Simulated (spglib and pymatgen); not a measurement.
Nd₂Pd₂Pb in P4/mbm

Space group P4/mbm (No. 127); a = b = 7.9928 Å, c = 3.7960 Å, α = β = γ = 90.00°

| atom | site | symmetry | x | y | z |
|---|---|---|---|---|---|
| Nd | 4h | m.2m | 0.3242 | 0.1758 | 0.5000 |
| Pd | 4g | m.2m | 0.1229 | 0.3771 | 0.0000 |
| Pb | 2a | 4/m.. | 0.0000 | 0.0000 | 0.0000 |

Q: Decompose the zone-centre vibrations into irreducible representations and say which are IR or Raman active.

A: Point group 4/mmm, 10 atoms in the primitive cell, 30 modes. Γ = 2A1g + 2A2g + 2B1g + 2B2g + 2Eg + A1u + 3A2u + 2B1u + 6Eu. Acoustic: A2u + Eu. IR active: 2A2u + 5Eu. Raman active: 2A1g + 2B1g + 2B2g + 2Eg. Silent: 2A2g + A1u + 2B1u. (Labels as in phonopy's character tables, standard setting.)

Structure: Materials Project mp-1205552, relaxed with DFT. Worked out with spglib and pymatgen to 0.01 Å.
